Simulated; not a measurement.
The gradient vanishes at this geometry of [C3H9SiTe]+ (point group C3v).

```xyz
14

C     -0.2798     1.7521    -0.3889
Si     0.0828     0.0406     0.2334
C      1.5208    -0.8033    -0.5835
C     -1.4098    -1.0315     0.4990
Te     0.9562     0.4688     2.6857
H     -0.6518     1.6464    -1.4152
H     -1.0551     2.2558     0.1910
H      0.6094     2.3838    -0.4257
H      2.4141    -0.1771    -0.6160
H      1.7681    -1.7589    -0.1177
H      1.2243    -1.0082    -1.6195
H     -1.8248    -1.2521    -0.4920
H     -1.1655    -1.9843     0.9719
H     -2.1891    -0.5322     1.0775
```
Charge +1, spin multiplicity 1.

Problem. A frequency calculation with PBE0/def2-TZVP with def2 ECPs, unrestricted as run follows. What does it show?

Solution. Minimum. Harmonic wavenumbers (cm⁻¹): 92, 106, 148, 151, 157, 168 (the lowest ones). At this level the state lies 8.07 kcal/mol above the end found at multiplicity 3. With <S²> = 1.01, this M_S = 0 solution mixes singlet and triplet and is not a pure singlet. Spin–orbit coupling is left out, which matters for heavy atoms.
